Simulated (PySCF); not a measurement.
Gas-phase reaction: 2 C2H2 (acetylene) + C2H4 = 2 C3H4 (propyne)

Computed with PySCF and rigid-rotor harmonic-oscillator thermochemistry at 1 bar. Table values come from the NASA 1993 polynomials. † marks an energy on the PBE0/def2-TZVP geometry and frequencies. MP2 freezes the core. All species are closed-shell singlets. MP2 isn't extrapolated to the basis-set limit.

PBE0/def2-SVP† gives ΔH°(298 K) = -186.9 kJ.

**Question.** What does MP2/def2-TZVPP† give, and where does the table lie?

**Answer.** MP2/def2-TZVPP†: -152.0 kJ. Table: -139.9 kJ.
